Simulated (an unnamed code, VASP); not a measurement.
**Cross-check of TaSF3 between VASP and the unnamed code**

Aim: how closely do two programs agree when they are given the same cell, functional and k mesh? The cell is taken from a series of runs on this material, whose earlier steps may have relaxed, scaled, displaced or heated it; both programs get it as it stands.

Main program and level: unnamed code; plane waves, with VASP 6.6.1 beside it; PBE.

### 1. The structure

The cell holds 5 atoms: 1 Ta, 1 S and 3 F. Its edges and angles: a = 4.089 Å, b = 6.281 Å, c = 18.770 Å, α = 90.0°, β = 90.0°, γ = 49.4°. Vacuum lies along c.

### 2. VASP: single point, PBE

With cell and atoms fixed, the geometry can't cause a difference; cores, projectors, grids and the points listed under the comparison can.

Lines of VASP's logs that name or quote its potential files are left out.

The input, INCAR:

```
SYSTEM = TaSF3
PREC = Accurate
ENCUT = 600
EDIFF = 1E-06
NELM = 120
ISMEAR = -1
SIGMA = 0.05
LREAL = .FALSE.
ALGO = Normal
GGA = PE
NBANDS = 25
LASPH = .TRUE.
LORBIT = 11
LWAVE = .FALSE.
LCHARG = .FALSE.
ISIF = 2
GGA_COMPAT = .FALSE.
EFERMI = MIDGAP
KPAR = 2
```

The input, POSCAR:

```
TaSF3
1.0
    4.0886493444      0.0000000000      0.0000000000
    4.0886493444      4.7679738897      0.0000000000
    0.0000000000      0.0000000000     18.7700000000
Ta S F
1 1 3
Direct
    0.0000000000      0.0000000000      0.5000000000
    0.5000000000      0.5000000000      0.5000000000
    0.0000000000      0.0000000000      0.6004934775
    0.5000000000      0.0000000000      0.5000000000
    0.0000000000      0.0000000000      0.3995065225
```

The input, KPOINTS:

```
Automatic mesh
0
Gamma
9 9 1
0 0 0
```

Potentials, in the order of the species: Ta_pv, S and F (PBE family, release 64).

On the command line:

```console
$ mpirun -np 2 vasp_std
```

Numbers of over 12 decimals in the logs are rounded to 6 here.

Output:

```text
[banner, memory and clock lines left out]
running    2 mpi-ranks, on    1 nodes
 distrk:  each k-point on    1 cores,    2 groups
 distr:  one band on    1 cores,    1 groups

 POSCAR found type information on POSCAR TaS F
 POSCAR found :  3 types and       5 ions
 LDA part: xc-table for (Slater+PW92), standard interpolation
 POSCAR, INCAR and KPOINTS ok, starting setup
 FFT: planning ... GRIDC
 FFT: planning ... GRID_SOFT
 FFT: planning ... GRID
 WAVECAR not read
 entering main loop
       N       E                     dE             d eps       ncg     rms          rms(c)
DAV:   1     0.366612226002E+03    0.36661E+03   -0.17587E+04  1450   0.129E+03
DAV:   2     0.130850878276E+02   -0.35353E+03   -0.34224E+03  1839   0.284E+02
DAV:   3    -0.380956046414E+02   -0.51181E+02   -0.51040E+02  1455   0.121E+02
DAV:   4    -0.390159739275E+02   -0.92037E+00   -0.91595E+00  1641   0.182E+01
DAV:   5    -0.390295312546E+02   -0.13557E-01   -0.13543E-01  1509   0.215E+00    0.282E+01
DAV:   6    -0.333733414560E+02    0.56562E+01   -0.24224E+01  1512   0.363E+01    0.119E+01
DAV:   7    -0.332486401849E+02    0.12470E+00   -0.11977E+00  1676   0.801E+00    0.630E+00
DAV:   8    -0.332043486548E+02    0.44292E-01   -0.14405E-01  1679   0.321E+00    0.666E-01
DAV:   9    -0.332032508831E+02    0.10978E-02   -0.25558E-02  1548   0.104E+00    0.361E-01
DAV:  10    -0.332038431193E+02   -0.59224E-03   -0.36455E-03  1650   0.317E-01    0.171E-01
DAV:  11    -0.332045562370E+02   -0.71312E-03   -0.15395E-03  1561   0.273E-01    0.415E-02
DAV:  12    -0.332047590042E+02   -0.20277E-03   -0.17459E-04  1623   0.996E-02    0.308E-02
DAV:  13    -0.332053302602E+02   -0.57126E-03   -0.29757E-04  1575   0.827E-02    0.158E-02
DAV:  14    -0.332055249078E+02   -0.19465E-03   -0.47078E-05  1665   0.373E-02    0.100E-02
DAV:  15    -0.332056999113E+02   -0.17500E-03   -0.50419E-05  1599   0.299E-02    0.852E-03
DAV:  16    -0.332057187201E+02   -0.18809E-04   -0.83710E-06  1494   0.150E-02    0.328E-03
DAV:  17    -0.332057174048E+02    0.13153E-05   -0.24100E-06  1441   0.639E-03    0.248E-03
DAV:  18    -0.332057183084E+02   -0.90353E-06   -0.21036E-07  1199   0.223E-03
   1 F= -.33205718E+02 E0= -.33205628E+02  d E =-.180523E-03
```

From OUTCAR (step 2):

```text
ion  position               nearest neighbor table
   1  0.000  0.000  0.500-   3 1.89   5 1.89   4 2.04   4 2.04   2 2.38   2 2.38
   2  0.500  0.500  0.500-   1 2.38   1 2.38
   3  0.000  0.000  0.600-   1 1.89
   4  0.500  0.000  0.500-   1 2.04   1 2.04
   5  0.000  0.000  0.400-   1 1.89

  LATTYP: Found a simple orthorhombic cell.
 ALAT       =     4.0886493444
 B/A-ratio  =     1.1661488888
 C/A-ratio  =     4.5907580766

 Subroutine GETGRP returns: Found  8 space group operations
 (whereof  8 operations were pure point group operations)

The static configuration has the point symmetry D_2h.

 Found     25 irreducible k-points:

   k-points           NKPTS =     25   k-points in BZ     NKDIM =     25   number of bands    NBANDS=     25

   dimension x,y,z NGX =    36 NGY =   50 NGZ =  150
   dimension x,y,z NGXF=    72 NGYF=  100 NGZF=  300

   ENCUT  =  600.0 eV  44.10 Ry    6.64 a.u.   8.17 12.54 37.49*2*pi/ulx,y,z

   NELECT =      38.0000    total number of electrons

 k-points in reciprocal lattice and weights: Automatic mesh
   0.00000000  0.00000000  0.00000000       0.012
   0.11111111 -0.00000000  0.00000000       0.049
   0.22222222 -0.00000000  0.00000000       0.049
   0.33333333 -0.00000000  0.00000000       0.049
   0.44444444 -0.00000000  0.00000000       0.049
   0.00000000  0.11111111  0.00000000       0.025
   0.11111111  0.11111111  0.00000000       0.025
   0.22222222  0.11111111  0.00000000       0.049
   0.33333333  0.11111111  0.00000000       0.049
[...]
0.00000000  0.44444444  0.00000000       0.025
   0.44444444  0.44444444  0.00000000       0.025

 average (electrostatic) potential at core
       1 -49.9974       2 -95.6641       3 -84.6912       4 -86.7829       5 -84.6912

 E-fermi :  -5.5725

 k-point     1 :       0.0000    0.0000    0.0000
  band No.  band energies     occupation
    ...
     15      -9.1976      2.00000
     16      -9.1691      2.00000
     17      -6.7939      2.00000
     18      -6.2007      1.99999
     19      -5.8137      1.98405
     20      -5.3455      0.02114
     21      -3.4085      0.00000
     22      -3.1485      0.00000
     23      -3.0644      0.00000
     24      -1.1460      0.00000
    ...

 k-point     2 :       0.1111   -0.0000    0.0000
  band No.  band energies     occupation
    ...
     15      -9.2272      2.00000
     16      -9.1659      2.00000
     17      -7.4172      2.00000
     18      -6.3448      2.00000
     19      -6.1749      1.99999
     20      -4.6869      0.00000
     21      -3.2550      0.00000
     22      -3.0511      0.00000
     23      -2.3547      0.00000
     24      -0.5366      0.00000
    ...

 k-point     3 :       0.2222   -0.0000    0.0000
  band No.  band energies     occupation
    ...
     15      -9.2878      2.00000
     16      -9.1600      2.00000
     17      -8.4674      2.00000
     18      -6.7965      2.00000
     19      -6.1194      1.99996
     20      -3.8064      0.00000
     21      -2.8449      0.00000
     22      -2.7733      0.00000
     23      -0.8893      0.00000
     24       0.8436      0.00000
    ...

  Total       -0.0313807     -0.0990661      0.6279696      0.0000000      0.0000000      0.0000000
  in kB       -0.1374029     -0.4337682      2.7496106      0.0000000      0.0000000      0.0000000
  external PRESSURE =       0.7261465 kB  Pullay stress =       0.0000000 kB

  energy-cutoff  :      600.00
  volume of cell :      365.91
      direct lattice vectors                 reciprocal lattice vectors
     4.088649344  0.000000000  0.000000000     0.244579546 -0.209732692  0.000000000
     4.088649344  4.767973890  0.000000000     0.000000000  0.209732692  0.000000000
     0.000000000  0.000000000 18.770000000     0.000000000  0.000000000  0.053276505

 POSITION                                       TOTAL-FORCE (eV/Angst)
 -----------------------------------------------------------------------------------
      0.00000      0.00000      9.38500         0.000000      0.000000     -0.000000
      4.08865      2.38399      9.38500         0.000000      0.000000     -0.000000
      0.00000      0.00000     11.27126        -0.000000     -0.000000      0.210911
      2.04432      0.00000      9.38500         0.000000      0.000000     -0.000000
      0.00000      0.00000      7.49874        -0.000000      0.000000     -0.210911
 -----------------------------------------------------------------------------------
    total drift:                                0.000000     -0.000000      0.000000

  FREE ENERGIE OF THE ION-ELECTRON SYSTEM (eV)
  ---------------------------------------------------
  free  energy   TOTEN  =       -33.2057183084 eV

  energy  without entropy=      -33.2055377854  energy(sigma->0) =      -33.20562805

 total charge
# of ion       s       p       d       tot
------------------------------------------
    1        0.320   6.289   2.047   8.655
    2        1.328   2.457   0.000   3.785
    3        1.745   4.327   0.000   6.071
    4        1.731   4.392   0.000   6.123
    5        1.745   4.327   0.000   6.071
--------------------------------------------------
tot          6.868  21.791   2.047  30.706

[... 3 further parts left out ...]
```

The gap is read on the k-mesh alone, so it is an upper bound where the band edges lie off the mesh.

### 3. The unnamed code: single point, PBE

The unnamed code runs on its default PAW (the set named soft_2) files.

The same cell, functional, mesh and smearing now go to the unnamed code, which takes its cutoff from its data sets.

The input, input.yaml:

```yaml
crystal:
  lattice:
    - [4.0886493444, 0.0, 0.0]
    - [4.0886493444, 4.7679738897, 0.0]
    - [0.0, 0.0, 18.77]
  atoms:
    - { symbol: Ta, position: [0.0, 0.0, 0.5] }
    - { symbol: S, position: [0.5, 0.5, 0.5] }
    - { symbol: F, position: [0.0, 0.0, 0.6004934775] }
    - { symbol: F, position: [0.5, 0.0, 0.5] }
    - { symbol: F, position: [0.0, 0.0, 0.3995065225] }
kpoints:
  mp_grid: { grid: [9, 9, 1] }
  band_path:
    path:
      - [0.0, 0.0, 0.0]
      - [0.0, -0.5, 0.0]
      - [0.5, 0.0, 0.0]
      - [0.5, 0.5, 0.0]
      - [0.0, 0.0, 0.0]
      - [0.5, 0.0, 0.0]
    npoints: 12
scf:
  occupations: { method: fermi_dirac, width: 0.05 }
  n_extra_bands: 9
hamiltonian:
  xc: pbe
  pseudopotentials: { kind: paw }
output:
  forces: true
  stress: true
  populations: true
  write_bands: true
```

On the command line:

```console
$ dft run input.yaml --threads 4 --pin off --max-ram 8192MiB --backend cpu --events-out ev --progress --plain --runs-dir out
```

Output:

```text
scf.n_extra_bands = 9 over 20 filled bands (N_el = 40.0): the run solves 29 bands
Engine: dft, x86_64-unknown-linux-gnu
Pseudopotentials: kind: paw
Pseudopotential: Ta, paw, valence charge 13, recommended cutoff 420 eV (normal), Ta.paw
Pseudopotential: S, paw, valence charge 6, recommended cutoff 420 eV (normal), S.paw
Pseudopotential: F, paw, valence charge 7, recommended cutoff 420 eV (normal), F.paw
Functional definition: PBE
  parameter kappa = 0.804
  parameter beta = 0.066725
  exchange = pbe_x(kappa = kappa, mu = beta*pi^2/3)
  correlation = pbe_c(beta = beta)
Crystal: 5 atoms, lattice volume = 365.913 Å³
Basis set: ecut = 420 eV, 7141 PW (Γ), exchange–correlation on 60×90×256 points (8 copies of the dense FFT grid, shifted against one another)
Bands: 29, of which v1, the nominal top of the filled ones, is band 20 counted from 1 (19 counted from 0)
Symmetry: 8 space group operations
Space group: Pmmm (ITA 47), of the structure as read, at distance tolerance 7.2e-5 Å
k-points: 25 of 81
Non-local potential: Ta, projectors of the file, l = 0: 3, l = 1: 2, l = 2: 2, l = 3: 1
Non-local potential: S, projectors of the file, l = 0: 2, l = 1: 2, l = 2: 2
Non-local potential: F, projectors of the file, l = 0: 2, l = 1: 2, l = 2: 1
PAW form: soft (Blöchl's): semilocal exchange-correlation on the pseudo side does not see the compensation charge
PAW one-centre angular grid: Ta, 590 points (default); XC on 64 Gauss nodes
PAW one-centre angular grid: S, 110 points (default); XC on 64 Gauss nodes
PAW one-centre angular grid: F, 110 points (default); XC on 64 Gauss nodes
Initial density: superposition of atomic densities (neutral atoms: chi_scale 0, normalization atom), corrected by the library's trained network
Initial wavefunctions: pseudopotential atomic-orbital guess
Functional: x = pbe(κ = 0.804, μ = 0.219515), c = pbe(β = 0.066725)
SCF iter   1: F=—  HF=-13262.996004 eV  |F-HF|=—  |Δ(HF+E_count)|=         —  Δρ=2.83e-3  dr2=4.81e-2  ethr=1.77e-3  ⟨swp⟩=7.3  Hψ=3870  notcnv=0  defer=9
preconditioner: auto → Resta (q_TF=auto, 1.887 Å⁻¹)  ε∞=1.9  [insulator: Δε(μ)=0.532 eV  Ē_g=10.658 eV  σ=0.050 eV  W_gap=0.99  n_scr=42 (ndim 8)  ℏωp=9.9 eV  f_vac=0.740  D(μ)=0.01/eV (n_scr^D=0)  ε∞_Penn≈1.9  vacuum switching on, ρ_ref=8.2e-3 e/Å³]
SCF iter   2: F=—  HF=-13262.993402 eV  |F-HF|=—  |Δ(HF+E_count)|=   2.60e-3  Δρ=2.49e-3  dr2=1.78e-2  ethr=1.20e-4  ⟨swp⟩=2.3  Hψ=1291  notcnv=0  defer=104
SCF iter   3: F=—  HF=-13262.991968 eV  |F-HF|=—  |Δ(HF+E_count)|=   1.43e-3  Δρ=8.17e-4  dr2=3.16e-3  ethr=4.45e-5  ⟨swp⟩=2.0  Hψ=1069  notcnv=0  defer=104
SCF iter   4: F=—  HF=-13262.993547 eV  |F-HF|=—  |Δ(HF+E_count)|=   1.58e-3  Δρ=3.40e-4  dr2=4.91e-4  ethr=7.91e-6  ⟨swp⟩=2.2  Hψ=907  notcnv=0  defer=104
SCF iter   5: F=—  HF=-13262.993722 eV  |F-HF|=—  |Δ(HF+E_count)|=   1.75e-4  Δρ=9.18e-5  dr2=3.62e-5  ethr=1.23e-6  ⟨swp⟩=2.0  Hψ=970  notcnv=0  defer=104
SCF iter   6: F=—  HF=-13262.993982 eV  |F-HF|=—  |Δ(HF+E_count)|=   2.60e-4  Δρ=3.15e-5  dr2=2.41e-6  ethr=9.04e-8  ⟨swp⟩=2.0  Hψ=1071  notcnv=0  defer=106
SCF iter   7: F=—  HF=-13262.993983 eV  |F-HF|=—  |Δ(HF+E_count)|=   1.02e-6  Δρ=1.74e-5  dr2=1.18e-6  ethr=6.03e-9  ⟨swp⟩=2.0  Hψ=933  notcnv=0  defer=106
SCF iter   8: F=-13262.993983 eV  HF=-13262.993983 eV  |F-HF|=1.88e-8  |Δ(HF+E_count)|=   1.14e-7  Δρ=2.38e-6  dr2=1.03e-8  ethr=2.50e-10  ⟨swp⟩=12.7  Hψ=4056  notcnv=0
SCF 1 converged in 8 iterations: F = -13262.993983 eV  dr2 = 1.03e-8
  greatest PAW one-centre occupation: 0.999 electrons in one spin orbital (limit 2), on the Ta atom at site 0 (counted from 0), in its partial waves of l = 0
NSCF: frozen V_eff on 61 k-points
SCF converged after 8 iterations
Free energy (F): -13262.993983 eV
Harris-Foulkes:  -13262.993983 eV  (|F-HF|=1.88e-8)
Internal energy: -13262.993833 eV  (E = F + TS)
E sigma→0 (E₀):  -13262.993908 eV
Entropy (-TS):   -0.000151 eV (-0.030 meV/atom)
Fermi energy:    -4.610918 eV
--- Per-component energies (eV) ---
  E_band       = -803.913372
  E_kinetic    = 1083.680256
  E_local      = -18061.814870  (includes V_loc(G=0)·N_el)
  E_nonlocal   = 261.828410
  E_hartree    = 8410.202597
  E_xc         = -551.195871
  E_vxc        = -593.110280  (∫ρ·V_xc dr)
  E_paw        = -9597.617462  (= ΣΔE_a)
  E_vpaw       = -314.910813  (= ΣTr[D̂ρ^β])
  E_aug_tail   = 0.006381  (compensation charges beyond the density's cutoff)
  E_ewald      = 5191.916727
  E_smearing   = -0.000151  (= −TS)
  E_closure    = 0.000000  (closes the sum)
  Σ components = -13262.993983   (vs F -13262.993983, Δ=0.00e0)
--- Forces (eV/Å), atoms counted from 1 ---
  atom   1  Ta     0.00000000     0.00000000     0.00000000
  atom   2  S      0.00000000     0.00000000     0.00000000
  atom   3  F      0.00000000    -0.00000000    -0.00036124
  atom   4  F     -0.00000000     0.00000000     0.00000000
  atom   5  F      0.00000000     0.00000000     0.00036124
  max |Σ_I F_I| component: 1.26e-29 eV/Å
--- Stress (GPa, compression-positive) ---
       -0.002623      -0.000000       0.000000
       -0.000000       0.018490       0.000000
        0.000000       0.000000      -0.001018
  P = ⅓ Tr σ = 0.0049 GPa (0.049 kbar)
--- Band table (eV; the first three rows and the last of 25) ---
  k-point 0: bands = [... 16 lower, -8.2559, -5.8629, -5.2478, -4.8615, -4.3734, -2.4560, -2.1831, -2.0899, ... 5 higher]
  k-point 1: bands = [... 16 lower, -8.2542, -6.4630, -5.3555, -5.2392, -3.7582, -2.3069, -2.1806, -1.6423, ... 5 higher]
  k-point 2: bands = [... 16 lower, -8.2503, -7.5165, -5.8848, -5.2225, -2.8909, -2.1742, -1.8924, -1.1738, ... 5 higher]
  k-point 24: bands = [... 16 lower, -8.2703, -5.9658, -5.9256, -5.0991, -3.0885, -2.4092, -1.5176, -1.3307, ... 5 higher]
--- Löwdin populations: 5 sites ---
  site symbol       q [e]
     0     Ta     11.3593
     1      S      6.3433
     2      F      7.3763
     3      F      7.3839
     4      F      7.3763
  spilling = 0.004024 (of n_electrons = 40.000000)
```

Wall time 5.8 s (4 threads of Intel Xeon 6975P-C (Granite Rapids), shared host); peak memory 0.83 GiB.

The column dr2 measures how far the density is from self-consistency, as an energy; F and HF (Harris–Foulkes) agree once it is small.

### 4. Differences

Known differences besides the potentials themselves: the data sets hold 40 valence electrons in the unnamed code (on its default PAW (the set named soft_2) files) and 38 in VASP; the cutoff is 420 eV in the unnamed code and 600 eV in VASP. Total energies have different zeros and are not compared.

Both answers:

| quantity | unnamed code | VASP | difference |
| --- | --- | --- | --- |
| pressure (GPa) | 0.00 | 0.07 | -0.07 |
| gap on the k mesh (eV) | 0.488 | 0.468 | +0.020 |

Forces (eV/Å; atoms numbered as in POSCAR):

| atom | unnamed code x, y, z | VASP x, y, z |
| --- | --- | --- |
| Ta1 | 0.000, 0.000, 0.000 | 0.000, 0.000, 0.000 |
| S2 | 0.000, 0.000, 0.000 | 0.000, 0.000, 0.000 |
| F3 | 0.000, 0.000, 0.000 | 0.000, 0.000, 0.211 |
| F4 | 0.000, 0.000, 0.000 | 0.000, 0.000, 0.000 |
| F5 | 0.000, 0.000, 0.000 | 0.000, 0.000, -0.211 |

The forces differ by 77 meV/Å r.m.s., where the r.m.s. force is 0.000 eV/Å in the unnamed code and 0.077 eV/Å in VASP: the atoms lie near their places of rest in the unnamed code, so a percentage would say little (all taken over all components). A gap on the mesh is an upper bound, since the band edges may lie between its points; neither run holds spin-orbit coupling, which can move the band edges of a compound of Ta. Where the cell holds vacuum, a pressure given here is an average over it and none of the material.

### 5. What the set-up changes

Further runs change the set-up of one program: the unnamed code's method, potentials or start, or VASP's data sets, cutoff or form of LDA. The table gives the unnamed code less VASP for each quantity, since a change that brings one quantity closer may part another.

| run | r.m.s. force difference (meV/Å) | pressure (GPa) | gap on the k mesh (eV) |
| --- | --- | --- | --- |
| as above | 77 | -0.068 | 0.020 |
| VASP with the data sets Ta_sv_GW, S and F | 52 | -0.0052 | -3.8e-4 |

### 6. Summary of results

| Property | Result |
| --- | --- |
| r.m.s. force difference (single point, PBE) | 77 meV/Å |

The r.m.s. force difference is 77 meV/Å (single point, PBE), beyond the 12 meV/Å picked in this series as the mark of a large difference. The data sets hold unlike numbers of valence electrons (40 in the unnamed code and 38 in VASP), so part of the differences may come from the potentials. Single point, PBE, VASP with the data sets Ta_sv_GW, S and F: r.m.s. force difference goes from 77 to 52 meV/Å; the difference in pressure goes from -0.068 to -0.0052 GPa; the difference in gap on the k mesh goes from 0.020 to -3.8e-4 eV. Such differences can come from data sets, numerical settings and the points named under the comparisons, not from the functional's error against experiment.

[Lines on the potential files, build, host, timing and source positions are cut from VASP's logs without a mark.]

[Logs are printed without paths, hosts, clocks, repeated set-up lines and the standing remarks that a program may print on its own settings, such as how far it seeks lower states.]

[Hosts, paths, dates, database ids (printed as entryN), source tags and the programs' standing remarks are cut or masked in the printed files.]

[VASP runs that did not converge can be left out without a line of their own.]
